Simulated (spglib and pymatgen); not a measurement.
# SrZnH$_{6}$O$_{5}$: a form to analyse

Space group P-1 (No. 2); a = 6.254 Å, b = 6.362 Å, c = 7.827 Å, α = 74.55°, β = 66.58°, γ = 72.30°

| atom | site | symmetry | x | y | z |
|---|---|---|---|---|---|
| Sr | 2i | 1 | 0.4449 | 0.5978 | 0.2467 |
| Zn | 2i | 1 | 0.0969 | 0.2470 | 0.2703 |
| H | 2i | 1 | 0.0088 | 0.9458 | 0.1798 |
| H | 2i | 1 | 0.0950 | 0.6124 | 0.0461 |
| H | 2i | 1 | 0.6951 | 0.1934 | 0.4228 |
| H | 2i | 1 | 0.2762 | 0.1877 | 0.5277 |
| H | 2i | 1 | 0.5646 | 0.0217 | 0.2736 |
| H | 2i | 1 | 0.2537 | 0.0484 | 0.9330 |
| O | 2i | 1 | 0.1645 | 0.9757 | 0.1559 |
| O | 2i | 1 | 0.2266 | 0.4941 | 0.0681 |
| O | 2i | 1 | 0.7530 | 0.3254 | 0.4097 |
| O | 2i | 1 | 0.3349 | 0.2114 | 0.3897 |
| O | 2i | 1 | 0.3083 | 0.1032 | 0.7893 |

### Question
Which lines does a powder of this crystal give with Cu Kα1 radiation (λ = 1.54056 Å)?

### Answer
Simulated powder pattern, Cu Kα1, λ = 1.54056 Å (kinematic, ideal powder, no thermal factors, no anomalous dispersion; the 30 strongest lines at most, above 1 %, up to 2θ = 90°):

```tsv
2θ (°)	d (Å)	I/Imax (%)	hkl
14.81	5.976	42	(010)
16.45	5.383	47	(101)
18.00	4.925	43	(111)
23.40	3.798	32	(-1 0 1)
24.09	3.692	44	(1 -1 0)
25.13	3.541	100	(002)
25.76	3.455	67	(1 -1 1)
26.99	3.301	24	(1 1 -1)
27.03	3.297	32	(012)
28.60	3.118	48	(-1 1 1)
28.76	3.102	42	(121)
30.57	2.922	44	(120)
31.41	2.846	44	(212)+(0 -1 2)
32.13	2.784	36	(210)
32.33	2.767	15	(122)
32.76	2.731	17	(1 -1 2)
33.26	2.692	29	(202)
34.43	2.602	27	(0 -2 1)
37.28	2.410	20	(-1 1 2)
40.00	2.252	24	(123)
42.78	2.112	19	(1 -1 3)
45.14	2.007	27	(031)
45.82	1.979	26	(301)
46.55	1.949	21	(1 2 -2)+(322)
47.87	1.899	18	(214)
48.24	1.885	19	(-1 1 3)+(104)
49.39	1.844	26	(2 1 -2)
49.51	1.840	24	(0 -3 1)
50.23	1.815	13	(124)+(233)
52.74	1.734	16	(-2 2 1)
```

Coordinates from mp-707866 of the Materials Project (computed, not measured). By spglib and pymatgen, symprec 0.01 Å.
